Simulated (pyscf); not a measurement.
Thermochemistry of product channels of `[F][C]([F])([Cl])[Cl]` + `[H]` [doublet] on the doublet surface, in kcal/mol, from CCSD(T)/def2-TZVPP + ΔMP2(QZVPP) energies (ideal gas, 1 atm, RRHO with modes under 100 cm⁻¹ raised to 100, one conformer, R ln 2 for rigid chiral ones). Single points on ωB97X-D3(BJ)/def2-SVP structures (PySCF, gas phase). Correlated levels are frozen-core, on RHF or UHF. ΔMP2 is the change of the MP2 total energy from the triple- to the quadruple-zeta basis.

```json
[
 {"products": "`[FH]` + `[F][C]([Cl])[Cl]` [doublet]", "ΔE": "___", "ΔH(298 K)": "-21.7", "ΔG(298 K)": "-25.7", "ΔG(600 K)": "-29.6"},
 {"products": "`[F][C]([F])[Cl]` [doublet] + `[ClH]`", "ΔE": "-24.8", "ΔH(298 K)": "-22.3", "ΔG(298 K)": "-26.4", "ΔG(600 K)": "___"}
]
```

Question: Fill in the missing entries.

Answer: 
- `[FH]` + `[F][C]([Cl])[Cl]` [doublet], ΔE: -24.9
- `[F][C]([F])[Cl]` [doublet] + `[ClH]`, ΔG(600 K): -30.3

These are energies of the channels, which say nothing of barriers. The CCSD(T) − MP2 part came from the unnamed code, without density fitting, on the same reference.
